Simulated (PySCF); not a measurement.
Gas-phase reaction: SiHF = SiH + F

Energies from PySCF, thermal terms from the rigid-rotor harmonic-oscillator model, ideal gas at 1 bar. † marks an energy on the PBE0/def2-TZVP geometry and frequencies; other levels use their own. CCSD(T) freezes the core. 6-31G* has spherical d functions here. Open shells (unrestricted): SiH (multiplicity 2), F (multiplicity 2); the rest are closed-shell singlets. Spin-orbit splitting is ignored; it lowers the true energy and changes the entropy of SiH, F. B3LYP is the form with VWN-RPA correlation. SiHF: computed as isolated molecules; such fragments, hydroxides, amides, oligomers or adducts are transient or little studied in the gas. CCSD(T) isn't extrapolated to the basis-set limit. Warning, large T1 diagnostic: SiH (CCSD(T)/def2-TZVPP†).

B3LYP/6-31G* gives ΔH°(298 K) = 574 kJ.

Question: What do CCSD(T)/def2-TZVPP†, HF/6-31G*, PBE/def2-TZVP† give?

Answer: CCSD(T)/def2-TZVPP†: 584 kJ; HF/6-31G*: 406 kJ; PBE/def2-TZVP†: 607 kJ. For scale, ΔH°(298 K) is 574 kJ at this level, 607 kJ at ωB97M-V/def2-TZVP†, and runs from 406 to 698 kJ over the 20 levels computed († marks an energy on the PBE0/def2-TZVP geometry).
